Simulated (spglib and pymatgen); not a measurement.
An unreduced description of a crystal follows.

```yaml
crystal:
  lattice:
    - [3.89428, 8.18870, -0.17059]
    - [-0.51471, 5.07436, -9.24287]
    - [-8.01777, 3.77275, -1.93160]
  atoms:
    - { symbol: Ba, position: [0.31040, 0.59995, 0.75265] }
    - { symbol: Ba, position: [0.99670, 0.59995, 0.06635] }
    - { symbol: Ba, position: [0.11916, 0.98243, 0.87511] }
    - { symbol: Ba, position: [0.61916, 0.98243, 0.06141] }
    - { symbol: Ba, position: [0.80546, 0.98243, 0.56141] }
    - { symbol: Ba, position: [0.49670, 0.59995, 0.25265] }
    - { symbol: Ba, position: [0.30546, 0.98243, 0.37511] }
    - { symbol: Ba, position: [0.81040, 0.59995, 0.56635] }
    - { symbol: O, position: [0.05793, 0.79119, 0.81388] }
    - { symbol: O, position: [0.55793, 0.79119, 0.31388] }
    - { symbol: Rb, position: [0.30793, 0.29119, 0.56388] }
    - { symbol: Rb, position: [0.80793, 0.29119, 0.06388] }
    - { symbol: Sb, position: [0.55793, 0.79119, 0.81388] }
    - { symbol: Sb, position: [0.19432, 0.29119, 0.95027] }
    - { symbol: Sb, position: [0.05793, 0.79119, 0.31388] }
    - { symbol: Sb, position: [0.69432, 0.29119, 0.67749] }
    - { symbol: Sb, position: [0.92154, 0.29119, 0.45027] }
    - { symbol: Sb, position: [0.42154, 0.29119, 0.17749] }
```

Find the space group, the conventional cell and the occupied Wyckoff positions.

Tetragonal, point group 4/mmm, Pearson symbol tI36; the primitive cell holds 18 atoms. Sites, in one of the equivalent choices of origin:

Space group I4/mcm (No. 140); a = 9.069 Å, b = 9.069 Å, c = 16.771 Å, α = 90.00°, β = 90.00°, γ = 90.00°

| atom | site | symmetry | x | y | z |
|---|---|---|---|---|---|
| Rb | 4c | 4/m.. | 0.0000 | 0.0000 | 0.0000 |
| Ba | 16l | ..m | 0.1568 | 0.3432 | 0.1544 |
| Sb | 8h | m.2m | 0.3864 | 0.1136 | 0.0000 |
| Sb | 4a | 422 | 0.0000 | 0.0000 | 0.2500 |
| O | 4b | -42m | 0.0000 | 0.5000 | 0.2500 |

The structure is the DFT-relaxed one (GGA, GGA+U or r2SCAN) of Materials Project entry mp-559270. (spglib and pymatgen; tolerance 0.01 Å.)
